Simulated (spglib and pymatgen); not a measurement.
**Nd2Pd2O5 structure problem**

Nd$_{2}$Pd$_{2}$O$_{5}$: tetragonal, a = 6.5945 Å, b = 6.5945 Å, c = 5.5773 Å, α = 90.00°, β = 90.00°, γ = 90.00°.

**Question.** Give the spacings of the planes (323) and (-2 3 0) and the angle between them.

**Answer.** d(323) = 1.304 Å, d(-2 3 0) = 1.829 Å, angle between normals 90.0°; both lie in the zone [-9 -6 13].

**Question.** Compute d for (1 -1 2) and (-1 -1 3) and their interplanar angle.

**Answer.** d(1 -1 2) = 2.393 Å, d(-1 -1 3) = 1.727 Å, angle between normals 37.1°; both lie in the zone [-1 -5 -2].

**Question.** Compute d for (-1 2 1) and (230) and their interplanar angle.

**Answer.** d(-1 2 1) = 2.607 Å, d(230) = 1.829 Å, angle between normals 64.0°; both lie in the zone [-3 2 -7].

The structure is the DFT-relaxed one (GGA, GGA+U or r2SCAN) of Materials Project entry mp-1209848. By spglib and pymatgen, symprec 0.01 Å.
